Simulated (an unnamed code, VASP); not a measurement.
# Cross-check of BaSrCeTiO6 between VASP and the unnamed code

One calculation is typed for both programs; each brings its own data sets. How far apart do they land? The cell is taken from a series of runs on this material, whose earlier steps may have relaxed, scaled, displaced or heated it; both programs get it as it stands.

Main program and level: unnamed code; plane waves, with VASP 6.6.1 beside it; PBE.

**1. The starting structure**

It takes space group F-43m (No. 216, cubic). The conventional cell has a = 8.429 Å, b = 8.429 Å, c = 8.429 Å, α = 90.00°, β = 90.00°, γ = 90.00°. Ba has 12 O at 2.98 Å nearest. Nearest to Sr lie 12 O at 2.98 Å. Nearest to Ce lie 6 O at 2.23 Å. Nearest to Ti lie 6 O at 1.99 Å. Nearest to O lie 1 Ti at 1.99 Å and 1 Ce at 2.23 Å and 2 Sr at 2.98 Å and 2 Ba at 2.98 Å. Farther neighbours and most contacts between anions are not listed.

**2. The unnamed code: dielectric response, PBE**

The unnamed code runs on its PAW soft_1 files.

The response to a field tests empty states and converges slowly with the mesh.

File input.yaml:

```yaml
crystal:
  lattice:
    - [0.0, 4.21455914, 4.21455914]
    - [4.21455914, 0.0, 4.21455914]
    - [4.21455914, 4.21455914, 0.0]
  atoms:
    - { symbol: Ba, position: [0.25, 0.25, 0.25] }
    - { symbol: Sr, position: [0.75, 0.75, 0.75] }
    - { symbol: Ce, position: [0.0, 0.0, 0.0] }
    - { symbol: Ti, position: [0.5, 0.5, 0.5] }
    - { symbol: O, position: [0.73552437, 0.26447563, 0.26447563] }
    - { symbol: O, position: [0.26447563, 0.73552437, 0.73552437] }
    - { symbol: O, position: [0.73552437, 0.73552437, 0.26447563] }
    - { symbol: O, position: [0.26447563, 0.26447563, 0.73552437] }
    - { symbol: O, position: [0.26447563, 0.73552437, 0.26447563] }
    - { symbol: O, position: [0.73552437, 0.26447563, 0.73552437] }
kpoints:
  mp_grid: { grid: [4, 4, 4] }
hamiltonian:
  xc: pbe
  pseudopotentials: { kind: paw, paw: { folder: soft_1 } }
scf:
  occupations: { method: fixed }
dielectric: {}
```

Command:

```
$ dft run input.yaml --threads 2 --pin off --max-ram 92160MiB --backend cuda --events-out ev --progress --plain --runs-dir out --devices 1 --max-vram 13GiB
```

Numbers of over 12 decimals in the logs are rounded to 6 here.

The program printed:

```text
GPUs: using 1 of 1 available (devices: 1).
Engine: dft, x86_64-unknown-linux-gnu
Pseudopotentials: kind: paw
Pseudopotential: Ba, paw, valence charge 10, recommended cutoff 420 eV (normal), soft_1/Ba.paw
Pseudopotential: Sr, paw, valence charge 10, recommended cutoff 420 eV (normal), soft_1/Sr.paw
Pseudopotential: Ce, paw, valence charge 12, recommended cutoff 420 eV (normal), soft_1/Ce.paw
Pseudopotential: Ti, paw, valence charge 12, recommended cutoff 420 eV (normal), soft_1/Ti.paw
Pseudopotential: O, paw, valence charge 6, recommended cutoff 420 eV (normal), soft_1/O.paw
Functional definition: PBE
  parameter kappa = 0.804
  parameter beta = 0.066725
  exchange = pbe_x(kappa = kappa, mu = beta*pi^2/3)
  correlation = pbe_c(beta = beta)
device memory: the entry about to start is reckoned to put 2.0 GiB on a device that reports 51.6 GiB free (of which the cap on the GPU budget leaves the run 13.0 GiB)
GPU FFT provider: cuFFT
GPU libraries: cuBLAS 13.8.2, cuFFT 12.4.0, cuSOLVER 12.3.4
Crystal: 10 atoms, lattice volume = 149.722 Å³
Basis set: ecut = 420 eV, 2891 PW (Γ), exchange–correlation on 80×80×80 points (8 copies of the dense FFT grid, shifted against one another)
Bands: 50, of which v1, the nominal top of the filled ones, is band 40 counted from 1 (39 counted from 0)
Symmetry: 24 space group operations
k-points: 18 of 64 (irreducible under 4 space group operations, time reversal used)
Non-local potential: Ba, projectors of the file, l = 0: 3, l = 1: 2, l = 2: 2, l = 3: 2
Non-local potential: Sr, projectors of the file, l = 0: 3, l = 1: 2, l = 2: 2
Non-local potential: Ce, projectors of the file, l = 0: 3, l = 1: 2, l = 2: 2, l = 3: 3
Non-local potential: Ti, projectors of the file, l = 0: 3, l = 1: 2, l = 2: 3, l = 3: 1
Non-local potential: O, projectors of the file, l = 0: 2, l = 1: 2, l = 2: 1
PAW form: soft (Blöchl's): semilocal exchange-correlation on the pseudo side does not see the compensation charge
PAW one-centre angular grid: Ba, 194 points (default); XC on 64 Gauss nodes
PAW one-centre angular grid: Sr, 110 points (default); XC on 64 Gauss nodes
PAW one-centre angular grid: Ce, 590 points (default); XC on 64 Gauss nodes
PAW one-centre angular grid: Ti, 590 points (default); XC on 64 Gauss nodes
PAW one-centre angular grid: O, 110 points (default); XC on 64 Gauss nodes
Initial density: superposition of atomic densities (chi_scale 0.1, normalization cell, long waves kept (reshape's long-wave potential 0.01 eV rms))
Initial wavefunctions: pseudopotential atomic-orbital guess
GPU buffer pool allocated for 64000 grid points (all kernels)
GPU transforms: local potential and band sums: pruned to the plane-wave sphere, on 40×40×40
Functional: x = pbe(κ = 0.804, μ = 0.219515), c = pbe(β = 0.066725)
SCF iter   1: F=—  HF=-21992.326277 eV  |F-HF|=—  |Δ(HF+E_count)|=         —  Δρ=9.60e-2  dr2=2.75e1  ethr=3.10e-3  ⟨swp⟩=4.4  Hψ=2890  notcnv=0  defer=76
preconditioner: auto → Resta (q_TF=auto, 2.458 Å⁻¹)  ε∞=6.8  [insulator: Δε(μ)=0.578 eV  Ē_g=10.219 eV  n_scr=26 (ndim 8)  ℏωp=24.7 eV  f_vac=0.000  ε∞_Penn≈6.8]
SCF iter   2: F=—  HF=-21993.082873 eV  |F-HF|=—  |Δ(HF+E_count)|=   7.57e-1  Δρ=8.13e-2  dr2=1.09e1  ethr=3.10e-3  ⟨swp⟩=3.8  Hψ=2147  notcnv=0  defer=129
SCF iter   3: F=—  HF=-21990.556803 eV  |F-HF|=—  |Δ(HF+E_count)|=    2.53e0  Δρ=4.13e-2  dr2=2.42e0  ethr=3.10e-3  ⟨swp⟩=3.1  Hψ=1891  notcnv=0  defer=116
SCF iter   4: F=—  HF=-21990.476022 eV  |F-HF|=—  |Δ(HF+E_count)|=   8.08e-2  Δρ=4.07e-2  dr2=4.89e0  ethr=3.02e-3  ⟨swp⟩=3.7  Hψ=2820  notcnv=0  defer=80
SCF iter   5: F=—  HF=-21990.282274 eV  |F-HF|=—  |Δ(HF+E_count)|=   1.94e-1  Δρ=2.93e-2  dr2=2.33e0  ethr=3.02e-3  ⟨swp⟩=2.0  Hψ=944  notcnv=0  defer=83
SCF iter   6: F=—  HF=-21990.115069 eV  |F-HF|=—  |Δ(HF+E_count)|=   1.67e-1  Δρ=1.00e-2  dr2=1.80e-1  ethr=2.92e-3  ⟨swp⟩=3.0  Hψ=1363  notcnv=0  defer=76
SCF iter   7: F=—  HF=-21990.088819 eV  |F-HF|=—  |Δ(HF+E_count)|=   2.62e-2  Δρ=9.07e-4  dr2=2.17e-3  ethr=2.25e-4  ⟨swp⟩=2.8  Hψ=1450  notcnv=0  defer=110
SCF iter   8: F=—  HF=-21990.089075 eV  |F-HF|=—  |Δ(HF+E_count)|=   2.57e-4  Δρ=5.15e-4  dr2=9.36e-4  ethr=2.72e-6  ⟨swp⟩=3.1  Hψ=1324  notcnv=0  defer=128
SCF iter   9: F=—  HF=-21990.089038 eV  |F-HF|=—  |Δ(HF+E_count)|=   3.72e-5  Δρ=1.17e-4  dr2=4.56e-5  ethr=1.17e-6  ⟨swp⟩=2.7  Hψ=1236  notcnv=0  defer=132
SCF iter  10: F=—  HF=-21990.089015 eV  |F-HF|=—  |Δ(HF+E_count)|=   2.29e-5  Δρ=4.22e-5  dr2=4.82e-6  ethr=5.71e-8  ⟨swp⟩=2.3  Hψ=1302  notcnv=0  defer=78
[...]
SCF iter  12: F=—  HF=-21990.088945 eV  |F-HF|=—  |Δ(HF+E_count)|=   3.58e-8  Δρ=3.25e-6  dr2=1.99e-8  ethr=1.64e-10  ⟨swp⟩=2.1  Hψ=1395  notcnv=0  defer=53
SCF iter  13: F=—  HF=-21990.088945 eV  |F-HF|=—  |Δ(HF+E_count)|=  9.46e-10  Δρ=7.14e-7  dr2=6.88e-10  ethr=2.48e-11  ⟨swp⟩=2.0  Hψ=1248  notcnv=0  defer=53
SCF iter  14: F=-21990.088945 eV  HF=-21990.088945 eV  |F-HF|=2.18e-11  |Δ(HF+E_count)|=  3.27e-11  Δρ=1.38e-7  dr2=3.73e-11  ethr=1.00e-12  ⟨swp⟩=12.2  Hψ=4193  notcnv=0
SCF 1 converged in 14 iterations: F = -21990.088945 eV  dr2 = 3.73e-11
  greatest PAW one-centre occupation: 0.999 electrons in one spin orbital (limit 2), on the Ti atom at site 3 (counted from 0), in its partial waves of l = 0
[...]
DFPT response loops at Γ: preconditioner auto → Resta (q_TF=auto, 2.458 Å⁻¹)  ε∞=5.3 (no band partly filled); β = 1.00, the filter's whole step (`scf.mixing.beta` (0.50) is not read by the response loops at its default; to damp them type it under 1.00, their step now; it binds the ground state too); Broyden in place of MSR1
── the response to a field inside a basis, on 4×4×4 k-points: an SCF that follows is theirs, and a resumed run solves both again ──
device memory: the entry about to start is reckoned to put 0.4 GiB on a device that reports 45.1 GiB free (of which the cap on the GPU budget leaves the run 12.9 GiB)
GPU FFT provider: cuFFT
GPU libraries: cuBLAS 13.8.2, cuFFT 12.4.0, cuSOLVER 12.3.4
Bands: 41, of which v1, the nominal top of the filled ones, is band 40 counted from 1 (39 counted from 0)
k-points: 10 of 64 (irreducible under 6 space group operations, time reversal used)
Initial density: handed on by an earlier stage of this run
Initial wavefunctions: pseudopotential atomic-orbital guess (no wavefunctions were taken with the density)
GPU buffer pool allocated for 64000 grid points (all kernels)
GPU transforms: band sums: pruned to the plane-wave sphere, on 40×40×40
Eigensolver: Dense (10 Hₖ)
SCF iter   1: F=—  HF=-21989.788391 eV  |F-HF|=—  |Δ(HF+E_count)|=         —  Δρ=5.47e-4  dr2=1.47e-4  ethr=1.00e-1
preconditioner: auto → Resta (q_TF=auto, 2.458 Å⁻¹)  ε∞=7.4  [insulator: Δε(μ)=2.221 eV  Ē_g=9.761 eV  n_scr=26 (ndim 8)  ℏωp=24.7 eV  f_vac=0.001  ε∞_Penn≈7.4]
SCF iter   2: F=—  HF=-21989.788470 eV  |F-HF|=—  |Δ(HF+E_count)|=   7.84e-5  Δρ=3.33e-4  dr2=8.12e-5  ethr=1.84e-7
SCF iter   3: F=—  HF=-21989.788530 eV  |F-HF|=—  |Δ(HF+E_count)|=   6.07e-5  Δρ=2.84e-4  dr2=1.86e-4  ethr=1.01e-7  recentre
SCF iter   4: F=—  HF=-21989.788509 eV  |F-HF|=—  |Δ(HF+E_count)|=   2.11e-5  Δρ=5.10e-5  dr2=3.66e-6  ethr=1.01e-7
SCF iter   5: F=—  HF=-21989.788510 eV  |F-HF|=—  |Δ(HF+E_count)|=   8.96e-7  Δρ=3.18e-5  dr2=1.63e-6  ethr=4.58e-9
SCF iter   6: F=—  HF=-21989.788510 eV  |F-HF|=—  |Δ(HF+E_count)|=   1.27e-7  Δρ=1.24e-5  dr2=3.32e-7  ethr=2.04e-9
SCF iter   7: F=-21989.788510 eV  HF=-21989.788510 eV  |F-HF|=4.44e-9  |Δ(HF+E_count)|=   6.53e-8  Δρ=2.55e-6  dr2=1.47e-8  ethr=4.14e-10
SCF 1 converged in 7 iterations: F = -21989.788510 eV  dr2 = 1.47e-8
device memory: the entry about to start is reckoned to put 0.1 GiB on a device that reports 44.1 GiB free (of which the cap on the GPU budget leaves the run 12.9 GiB)
device memory: the entry about to start is reckoned to put 1.8 GiB on a device that reports 44.0 GiB free (of which the cap on the GPU budget leaves the run 12.8 GiB)
DFPT response loops at Γ: preconditioner auto → Resta (q_TF=auto, 2.458 Å⁻¹)  ε∞=5.2 (no band partly filled); β = 1.00, the filter's whole step (`scf.mixing.beta` (0.50) is not read by the response loops at its default; to damp them type it under 1.00, their step now; it binds the ground state too); Broyden in place of MSR1
SCF converged after 14 iterations
Free energy (F): -21990.088945 eV
Harris-Foulkes:  -21990.088945 eV  (|F-HF|=2.18e-11)
Internal energy: -21990.088945 eV  (E = F + TS)
E sigma→0 (E₀):  -21990.088945 eV
Fermi energy:    8.951272 eV
--- Per-component energies (eV) ---
  E_band       = -274.065204
  E_kinetic    = 1921.989714
  E_local      = -4434.909992  (includes V_loc(G=0)·N_el)
  E_nonlocal   = 793.701726
  E_hartree    = 1597.989474
  E_xc         = -1072.611747
  E_vxc        = -1157.961169  (∫ρ·V_xc dr)
  E_paw        = -15472.917961  (= ΣΔE_a)
  E_vpaw       = -592.869138  (= ΣTr[D̂ρ^β])
  E_aug_tail   = 0.004470  (compensation charges beyond the density's cutoff)
  E_ewald      = -5323.334629
  E_smearing   = -0.000000  (= −TS)
  E_closure    = 0.000000  (closes the sum)
  Σ components = -21990.088945   (vs F -21990.088945, Δ=0.00e0)
--- Band table (eV; the first three rows and the last of 18) ---
  k-point 0: bands = [... 36 lower, 8.4145, 8.9513, 8.9513, 8.9513, 11.1112, 11.4406, 11.4406, 11.4406, ... 6 higher]
  k-point 1: bands = [... 36 lower, 8.1338, 8.7277, 8.7277, 8.7674, 11.1142, 11.2922, 11.2922, 11.4716, ... 6 higher]
  k-point 2: bands = [... 36 lower, 8.3311, 8.3716, 8.3716, 8.4004, 11.1141, 11.2309, 11.2309, 11.5005, ... 6 higher]
  k-point 17: bands = [... 36 lower, 8.2348, 8.2637, 8.8024, 8.8525, 11.1201, 11.3813, 11.3821, 11.4053, ... 6 higher]
--- Dielectric response (ions clamped): 3 representative field directions + reference, inside a basis on a mesh of 64 k-points (Σ response iterations 18) ---
  ε∞ (high-frequency dielectric tensor):
        5.742694    -0.000000    -0.000000
       -0.000000     5.742694     0.000000
       -0.000000     0.000000     5.742694
  Born effective charges Z* (e; rows j = field, columns β = displacement):
    site 0:
         2.71542    0.00000    0.00000
         0.00000    2.71542    0.00000
         0.00000    0.00000    2.71542
    site 1:
         2.60468    0.00000    0.00000
         0.00000    2.60468    0.00000
        -0.00000    0.00000    2.60468
    site 2:
         5.92406   -0.00000    0.00000
         0.00000    5.92406    0.00000
        -0.00000    0.00000    5.92406
    site 3:
         7.02721   -0.00000    0.00000
        -0.00000    7.02721    0.00000
        -0.00000    0.00000    7.02721
    site 4:
        -5.47886    0.00000    0.00000
         0.00000   -1.82841   -0.09317
         0.00000   -0.09317   -1.82841
    site 5:
        -5.47886   -0.00000    0.00000
         0.00000   -1.82841    0.09317
         0.00000    0.09317   -1.82841
    site 6:
        -1.82841    0.09317    0.00000
         0.09317   -1.82841   -0.00000
         0.00000   -0.00000   -5.47886
    site 7:
        -1.82841   -0.09317   -0.00000
        -0.09317   -1.82841   -0.00000
        -0.00000   -0.00000   -5.47886
    site 8:
        -1.82841   -0.00000   -0.09317
         0.00000   -5.47886   -0.00000
        -0.09317   -0.00000   -1.82841
    site 9:
        -1.82841   -0.00000    0.09317
        -0.00000   -5.47886   -0.00000
         0.09317   -0.00000   -1.82841
  Z* charge neutrality: 7.191e-4 e pre-enforcement
  solved inside a basis spanned on kpoints, on 4×4×4 k-points, its susceptibility summed on 8×8×8: ε∞ is read to err by 3.1e-2, Z* by 2.5e-2 e (field_mesh: kpoints solves on kpoints); Z* is corrected for what the basis lacks
```

The job ended after 39 s (1 × NVIDIA H100 80GB HBM3 (shared by up to 6 runs) with 2 threads of AMD EPYC 7R13 (Zen 3), shared host; peak memory 1.6 GiB).

In the SCF lines HF is the Harris–Foulkes energy and dr2 the Hartree energy of the density residual, in eV; the loop may stop once dr2 is under the threshold and the program's other checks hold. Hψ counts applications of the Hamiltonian.

(Part 1 of 2 ends here.)

[Lines on the potential files, build, host, timing and source positions are cut from VASP's logs without a mark.]

[Logs are printed without paths, hosts, clocks, repeated set-up lines and the standing remarks that a program may print on its own settings, such as how far it seeks lower states.]

[Hosts, paths, dates, database ids (printed as entryN), source tags and the programs' standing remarks are cut or masked in the printed files.]

[VASP runs that did not converge can be left out without a line of their own.]
